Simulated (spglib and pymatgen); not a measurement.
```cif
data_Cs8F24K4Y4
_chemical_formula_sum 'K4 Cs8 Y4 F24'
_space_group_name_H-M_alt 'Fm-3m'
_space_group_IT_number 225
_space_group_name_Hall '-F 4 2 3'
_cell_length_a 9.62127
_cell_length_b 9.62127
_cell_length_c 9.62127
_cell_angle_alpha 90.000
_cell_angle_beta 90.000
_cell_angle_gamma 90.000
loop_
_atom_site_label
_atom_site_type_symbol
_atom_site_symmetry_multiplicity
_atom_site_Wyckoff_symbol
_atom_site_fract_x
_atom_site_fract_y
_atom_site_fract_z
_atom_site_occupancy
K1 K 4 b 0.50000 0.50000 0.50000 1
Cs1 Cs 8 c 0.25000 0.25000 0.25000 1
Y1 Y 4 a 0.00000 0.00000 0.00000 1
F1 F 24 e 0.00000 0.00000 0.22820 1
```

Problem. List the strongest reflections for Ag Kα radiation (λ = 0.560885 Å).

Solution. Simulated powder pattern, Ag Kα, λ = 0.560885 Å (kinematic, ideal powder, no thermal factors, no anomalous dispersion; the 30 strongest lines at most, above 1 %, up to 2θ = 30°):

| 2θ (°) | d (Å) | I/Imax (%) | hkl |
|---|---|---|---|
| 5.79 | 5.555 | 7.1 | (111) |
| 6.68 | 4.811 | 6.1 | (200) |
| 9.46 | 3.402 | 100 | (220) |
| 11.10 | 2.901 | 2.1 | (311) |
| 11.59 | 2.777 | 19 | (222) |
| 13.39 | 2.405 | 42 | (400) |
| 14.98 | 2.151 | 4.4 | (420) |
| 16.42 | 1.964 | 46 | (422) |
| 17.42 | 1.852 | 2.3 | (511)+(333) |
| 18.98 | 1.701 | 29 | (440) |
| 19.86 | 1.626 | 1.9 | (531) |
| 20.14 | 1.604 | 2.8 | (442)+(600) |
| 21.25 | 1.521 | 24 | (620) |
| 22.30 | 1.450 | 7.4 | (622) |
| 23.30 | 1.389 | 10.0 | (444) |
| 24.03 | 1.347 | 1.4 | (551)+(711) |
| 24.27 | 1.334 | 1.2 | (640) |
| 25.20 | 1.286 | 28 | (642) |
| 26.97 | 1.203 | 4.6 | (800) |
| 27.82 | 1.167 | 2.1 | (820)+(644) |
| 28.64 | 1.134 | 14 | (822)+(660) |
| 29.44 | 1.104 | 2.6 | (662) |

Structure: Materials Project mp-6059, relaxed with DFT. By spglib and pymatgen, symprec 0.01 Å.
